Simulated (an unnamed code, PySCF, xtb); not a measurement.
Protons, H atoms and electrons added to or taken from C=[SiH2]. Isolated molecules, 0 K electronic values unless said otherwise. Strings in code marks are SMILES.

Quantity: gas-phase deprotonation enthalpy at 298 K, in kcal/mol. The restricted reference of `C=[SiH2]`, `[CH-]=[SiH2]` and `C=[SiH-]` is unstable towards unrestricted orbitals. Thermal and zero-point terms are GFN2-xTB rigid-rotor harmonic values (xtb). Levels without diffuse functions put anions too high.

Level 1: frozen-core MP2/aug-cc-pVTZ // PBE0-D4/def2-TZVPD (unnamed code)
Level 2: B3LYP/LANL2DZ // PBE0-D4/def2-TZVPD (PySCF)
Level 3: frozen-core MP2/6-31G* // PBE0-D4/def2-TZVPD (PySCF)
Level 4: HF/aug-cc-pVTZ // PBE0-D4/def2-TZVPD (unnamed code)

```
species                                                            level 2  level 3  level 4
-----------------------------------------------------------------  -------  -------  -------
proton removed from Si2: `C=[SiH-]`                                  363.5    364.0    360.9
proton removed from C1: `[CH-]=[SiH2]` (not the most acidic site)    403.2    403.0    398.2
```

**Question.** What does level 1 give for each?

**Answer.** 
- proton removed from Si2: `C=[SiH-]`: 355.0
- proton removed from C1: `[CH-]=[SiH2]` (not the most acidic site): 388.2
